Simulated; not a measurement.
The density of states at the Fermi level in a series of structures.

Cell A: Al (fcc, Fm-3m), 1 atom in the cell, k-point mesh 26×26×26 on the run's own vectors.
```yaml
crystal:
  lattice:
    - [0.00000, 2.02080, 2.02080]
    - [2.02080, 0.00000, 2.02080]
    - [2.02080, 2.02080, 0.00000]
  atoms:
    - { symbol: Al, position: [0.00000, 0.00000, 0.00000] }
```

Cell B: Al12W (Im-3), 13 atoms in the cell; spin state with PBE: run without spin, k-point mesh 10×10×10 on the run's own vectors.
Al12W is modelled in the cubic space group Im-3 (No. 204), Pearson symbol cI26. Conventional cell: a = b = c = 7.591 Å, α = β = γ = 90.00°. Al on 24g sees 1 W at 2.737 Å and 10 Al at 2.788–2.910 Å. W on 2a is surrounded by 12 Al at 2.737 Å. (Neighbours: up to the widest gap in distance over summed covalent radii, below 1.35, at either atom.)
(The calculation used a cell of 13 atoms; values per cell refer to that cell.)

All numbers come from an electronic-structure code, plane waves with PAW, the program's default PAW set, cutoff 500 eV. The structures are at rest with PBE; other levels are single points on them. Neutral cells; Fermi-Dirac smearing of at most 0.10 eV in the solids, energies taken to zero width. The lattices are those relaxed with PBE, so at other levels the solids can be strained. Cells are local rest points, mostly with their start's symmetry. The runs are scalar-relativistic, without spin-orbit coupling. A dispersion term ran beside these levels; it doesn't touch the electrons. Both spins, broadened by a Gaussian of 0.2 eV on the run's mesh.

Problem. Predict the density of states at the Fermi level (states/eV per atom) of each cell with r2SCAN.

Solution. 
```csv
cell,r2SCAN
A,0.35
B,0.31
```

With r2SCAN the value differs by no more than 0.04 states/eV per atom between the cells.
